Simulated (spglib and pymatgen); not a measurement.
Space group P6₃ (No. 173); a = 10.3304 Å, b = 10.3304 Å, c = 7.5260 Å, α = 90.00°, β = 90.00°, γ = 120.00°

| atom | site | symmetry | x | y | z |
|---|---|---|---|---|---|
| K | 2b | 3.. | 0.6667 | 0.3333 | 0.4845 |
| As | 6c | 1 | 0.3906 | 0.0163 | 0.2538 |
| Pb | 6c | 1 | 0.2603 | 0.2600 | 0.2499 |
| Pb | 2b | 3.. | 0.3333 | 0.6667 | 0.4829 |
| O | 6c | 1 | 0.1752 | 0.4792 | 0.2604 |
| O | 6c | 1 | 0.3407 | 0.0881 | 0.4306 |
| O | 6c | 1 | 0.3448 | 0.0851 | 0.0697 |
| O | 6c | 1 | 0.5839 | 0.0963 | 0.2465 |

Task: Expand the sites to the full conventional cell.

Result: 40 atoms, in fractional coordinates:

```tsv
atom	x	y	z
K	0.3333	0.6667	0.9845
K	0.6667	0.3333	0.4845
As	0.0163	0.6257	0.7538
As	0.3743	0.3906	0.7538
As	0.3906	0.0163	0.2538
As	0.6094	0.9837	0.7538
As	0.6257	0.6094	0.2538
As	0.9837	0.3743	0.2538
Pb	0.0003	0.2603	0.7500
Pb	0.2600	0.9997	0.7500
Pb	0.2603	0.2600	0.2500
Pb	0.7397	0.7400	0.7500
Pb	0.7400	0.0003	0.2500
Pb	0.9997	0.7397	0.2500
Pb	0.3333	0.6667	0.4829
Pb	0.6667	0.3333	0.9829
O	0.1752	0.4792	0.2604
O	0.3040	0.8248	0.2604
O	0.4792	0.3040	0.7604
O	0.5208	0.6960	0.2604
O	0.6960	0.1752	0.7604
O	0.8248	0.5208	0.7604
O	0.0881	0.7474	0.9306
O	0.2526	0.3407	0.9306
O	0.3407	0.0881	0.4306
O	0.6593	0.9119	0.9306
O	0.7474	0.6593	0.4306
O	0.9119	0.2526	0.4306
O	0.0851	0.7403	0.5697
O	0.2597	0.3448	0.5697
O	0.3448	0.0851	0.0697
O	0.6552	0.9149	0.5697
O	0.7403	0.6552	0.0697
O	0.9149	0.2597	0.0697
O	0.0963	0.5124	0.7465
O	0.4161	0.9037	0.7465
O	0.4876	0.5839	0.7465
O	0.5124	0.4161	0.2465
O	0.5839	0.0963	0.2465
O	0.9037	0.4876	0.2465
```

The structure is the DFT-relaxed one (GGA, GGA+U or r2SCAN) of Materials Project entry mp-1223607. Worked out with spglib and pymatgen to 0.01 Å.
